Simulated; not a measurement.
# Refining one setting for Zn2CuN2 (C2/m, 10 atoms in the cell)

```
CELL_PARAMETERS angstrom
      5.63736    -1.79238     0.00000
      5.63736     1.79238     0.00000
     -3.72005     0.00000     6.32236
ATOMIC_POSITIONS crystal
  Zn 0.34269 0.34269 0.48949
  Zn 0.65731 0.65731 0.51051
  Zn 0.91818 0.91818 0.22294
  Zn 0.08182 0.08182 0.77706
  Cu 0.62784 0.62784 0.09564
  Cu 0.37216 0.37216 0.90436
  N  0.79967 0.79967 0.35486
  N  0.20033 0.20033 0.64514
  N  0.51053 0.51053 0.79806
  N  0.48947 0.48947 0.20194
```

Computed with PBEsol, default PAW files made with PBE (plane waves).

The starting cell comes from a database of computed structures (which also holds hypothetical and non-ambient phases and stackings), without a prior relaxation at this level. Spin polarisation is off. In the base run, with a pressure of about -7 GPa the cell is away from its equilibrium volume at this level. The program's pressure includes its estimate of the finite-basis (Pulay) stress. The run gives no clean gap (levels at the Fermi energy touch, overlap or are partly filled at this smearing), which alone does not show that the compound is a metal.

Held fixed: kpoints.mp_grid.grid = 7 7 4; hamiltonian.xc = pbesol; hamiltonian.pseudopotentials = {kind: paw} (the program's default PAW files); scf.occupations.method = fermi_dirac; scf.occupations.width = 0.0073 Ry.

ΔF is the free energy per atom less that of the last row (61.7 Ry).

The first pressure column holds the program's estimate of the finite-basis (Pulay) stress, which hides part of the cutoff error; the other is without it.

The series runs over basis.ecutwfc = 12.5 Ry; 15.4 Ry; 18.4 Ry; 21.7 Ry; 24.6 Ry; 27.9 Ry; 30.9 Ry; 35.6 Ry; 40.1 Ry; 46.3 Ry; 54 Ry; 61.7 Ry.

Question: From which setting on does the pressure stay within 0.1 GPa of the last one?

Answer: From basis.ecutwfc = 27.9 Ry on; the one before it is off by 0.12 GPa. The value it settles on is -6.53 GPa at this level of theory and with the other settings as held.

```csv
basis.ecutwfc,ΔF (meV/atom),pressure (GPa),largest force (eV/Å),pressure at a fixed set of plane waves (GPa),plane waves,iterations,rough core time (s)
12.5 Ry,17832.5,11.07,2.530,-783.04,641,11,7
15.4 Ry,5086.9,1.76,0.736,-285.91,877,10,9
18.4 Ry,1301.7,-5.14,0.335,-100.38,1161,10,20
21.7 Ry,255.3,-6.67,0.206,-30.02,1469,9,10
24.6 Ry,60.7,-6.65,0.230,-12.59,1791,9,20
27.9 Ry,13.8,-6.53,0.245,-7.89,2161,9,20
30.9 Ry,4.0,-6.52,0.239,-6.94,2485,9,20
35.6 Ry,0.71,-6.52,0.235,-6.58,3101,9,40
40.1 Ry,0.33,-6.52,0.235,-6.54,3697,9,50
46.3 Ry,0.13,-6.53,0.235,-6.54,4571,9,70
54 Ry,0.04,-6.53,0.235,-6.53,5755,9,80
61.7 Ry,0.00,-6.53,0.235,-6.53,7041,9,100
```

Keys are those of the program.
